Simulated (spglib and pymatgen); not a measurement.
Space group P6₃/mmc (No. 194); a = b = 4.5205 Å, c = 7.2580 Å, α = β = 90.00°, γ = 120.00°

| atom | site | symmetry | x | y | z |
|---|---|---|---|---|---|
| Er | 2a | -3m. | 0.0000 | 0.0000 | 0.0000 |
| Cu | 2d | -6m2 | 0.6667 | 0.3333 | 0.2500 |
| Sn | 2c | -6m2 | 0.3333 | 0.6667 | 0.2500 |

Problem. Decompose the zone-centre vibrations into irreducible representations and say which are IR or Raman active.

Solution. Point group 6/mmm, 6 atoms in the primitive cell, 18 modes. Γ = 2B1g + 2E2g + 3A2u + B2u + 3E1u + E2u. Acoustic: A2u + E1u. IR active: 2A2u + 2E1u. Raman active: 2E2g. Silent: 2B1g + B2u + E2u. (Labels as in phonopy's character tables, standard setting.)

Problem. Which tensor components does the point group allow?

Solution. 
- Point group: 6/mmm
- Centre of inversion: yes
- Chiral (Sohncke) group: no
- Spontaneous polarisation: forbidden
- Dielectric tensor: 2 independent; non-zero ε11, ε22, ε33
- Piezoelectric tensor: all zero
- Elastic tensor: 5 independent; non-zero C11, C12, C13, C22, C23, C33, C44, C55, C66

(Cartesian frame: a along x, b in the xy plane; Voigt indices.)

The structure is the DFT-relaxed one (GGA, GGA+U or r2SCAN) of Materials Project entry mp-1018685. Worked out with spglib and pymatgen to 0.01 Å.
